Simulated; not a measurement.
# Band edges and screening of 1T-PtX₂ layers

How do lattice constant, gap, band edges against the vacuum and out-of-plane screening change with the anion?

**Method.** Plane waves with PAW datasets (the program's set soft_2), PBE with D3(BJ) or D4 dispersion as listed, spin-polarised where a moment is listed. Cell and atoms are relaxed, then single points with 18 Å of vacuum and a dipole correction give the bands along the symmetry path and the vacuum levels; the slope of the dipole p over the fields up to 0.1 V/Å along the normal (atoms held, so electronic screening alone; stronger fields, where run, are left out of the fit) is quoted as p/(ε₀AE), the thickness of a perfect conductor with the same dipole.

Results:

```tsv
layer	upper / lower face	dispersion	moment (μB a cell)	a (Å)	gap (eV)	ionisation energy (eV)	affinity (eV)	work function (eV)	vacuum step (eV)	outer atoms apart (Å)	equivalent conductor (Å)
1T-PtS2	S / S	D3	-	3.54	1.82	6.36	4.54	-	0.00	2.48	4.46
1T-PtSSe	S / Se	D3	-	3.62	1.54	6.34	4.79	-	+0.74	2.57	4.71
1T-PtSe2	Se / Se	D3	-	3.71	1.36	5.65	4.29	-	0.00	2.65	4.94
1T-PtSTe	S / Te	D3	-	3.76	0.87	6.26	5.40	-	+1.52	2.66	5.03
1T-PtSeTe	Se / Te	D3	-	3.85	0.96	5.55	4.60	-	+0.80	2.73	5.26
1T-PtTe2	Te / Te	D3	-	3.97	0.66	4.67	4.00	-	0.00	2.82	5.58
```

What this shows: The rows are sorted by lattice constant, from 3.54 Å (1T-PtS2) to 3.97 Å (1T-PtTe2). All of the 6 layers have a gap over 0.05 eV, from 0.66 eV (1T-PtTe2) to 1.82 eV (1T-PtS2). The equivalent conductor thickness less the distance between the outer atoms runs from +2.0 to +2.8 Å. Among these the gap falls closely with the lattice constant (correlation −0.95). Ionisation energies on the upper face run from 4.67 eV (1T-PtTe2) to 6.36 eV (1T-PtS2). Layers without a mirror or inversion between their faces carry a dipole and a step between the vacuum levels, largest in 1T-PtSTe, 1.52 eV.

What the numbers leave out: PBE gaps usually lie under quasiparticle gaps, and spin-orbit coupling and excitons are left out. The layers are built from prototypes, and no phonons were run to test their stability; OH-capped layers and open-shell layers run without spin are not listed. In the rows with elements from Sb on, spin-orbit coupling can change gaps by tenths of an eV. Edges and work functions are for the upper face; the vacuum step is the upper vacuum level less the lower. The table is a selection: not every member that was run is listed.

Measured cost of this study's runs, whether or not they are used above (3 atoms, cutoff 420 eV), on shared hosts:

| run | level | formula | k-mesh | hardware | runs | wall time |
| --- | --- | --- | --- | --- | --- | --- |
| cell relaxation | PBE-D3(BJ) | PtS2; PtSe2; TePtS | 12×12×1 | 2 threads of Arm Neoverse V2 | 3 | 24 to 63 s each |
| SCF, bands and DOS | PBE-D3(BJ) | PtS2; PtSe2; TePtS | 12×12×1 to 18×18×1 | 2 threads of Arm Neoverse V2 | 4 | 11 to 27 s each |
| SCF and bands | PBE-D3(BJ) | PtS2; PtSe2; TePtS | 12×12×1 to 18×18×1 | 2 threads of Arm Neoverse V2 | 8 | 11 to 18 s each |
| cell relaxation | PBE-D3(BJ) | PtSeS | 12×12×1 | 2 threads of Intel Xeon 6975P-C (Granite Rapids) | 1 | 31 s |
| SCF, bands and DOS | PBE-D3(BJ) | PtSeS | 18×18×1 | 2 threads of Intel Xeon 6975P-C (Granite Rapids) | 1 | 9.8 s |
| SCF and bands | PBE-D3(BJ) | PtSeS | 18×18×1 | 2 threads of Intel Xeon 6975P-C (Granite Rapids) | 2 | 9.6 to 10 s each |
| cell relaxation | PBE-D3(BJ) | TePtSe | 12×12×1 | 2 threads of Arm Neoverse N1 | 1 | 2 min |
| SCF, bands and DOS | PBE-D3(BJ) | TePtSe | 12×12×1 | 2 threads of Arm Neoverse N1 | 2 | 50 to 56 s each |
| SCF and bands | PBE-D3(BJ) | TePtSe | 12×12×1 | 2 threads of Arm Neoverse N1 | 4 | 32 to 33 s each |
| SCF and bands | PBE, spin-orbit | TePtSe | 12×12×1 | 2 threads of Arm Neoverse N1 | 2 | 2.9 min each |
| cell relaxation | PBE-D3(BJ) | Te2Pt | 12×12×1 | 2 threads of Intel Xeon Platinum 8559C (Emerald Rapids) | 1 | 33 s |
| SCF, bands and DOS | PBE-D3(BJ) | Te2Pt | 12×12×1 | 2 threads of Intel Xeon Platinum 8559C (Emerald Rapids) | 1 | 9.8 s |
| SCF and bands | PBE-D3(BJ) | Te2Pt | 12×12×1 | 2 threads of Intel Xeon Platinum 8559C (Emerald Rapids) | 2 | 9.9 to 10 s each |

[Logs are printed without paths, hosts, clocks, repeated set-up lines and the standing remarks that a program may print on its own settings, such as how far it seeks lower states.]
